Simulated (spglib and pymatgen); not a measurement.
**Pr$_{3}$Bi$_{4}$Au$_{3}$ in I-43d**

Space group I-43d (No. 220); a = b = c = 10.3269 Å, α = β = γ = 90.00°

```tsv
atom	site	symmetry	x	y	z
Pr	12b	-4..	0.1250	0.5000	0.2500
Bi	16c	.3.	0.1623	0.1623	0.1623
Au	12a	-4..	0.0000	0.2500	0.3750
```

Task: Describe the stacking of atomic layers parallel to (001) and the surface mesh of an ideal cut.

Result: Surface mesh 10.327 Å × 10.327 Å, angle 90.0°, area 106.64 Å². The stacking repeats (up to a lateral shift) every 5.163 Å. Layers (atoms within 0.1 Å grouped), per mesh:

```tsv
layer	height (Å)	atoms	gap to next (Å)
1	0.00	Bi2	0.39
2	0.39	Au Pr	0.39
3	0.77	Bi2	0.91
4	1.68	Au2 Pr2	0.91
5	2.58	Bi2	0.39
6	2.97	Au Pr	0.39
7	3.35	Bi2	0.91
8	4.26	Au2 Pr2	0.91
```

The structure is the DFT-relaxed one (GGA, GGA+U or r2SCAN) of Materials Project entry mp-1105252. (spglib and pymatgen; tolerance 0.01 Å.)
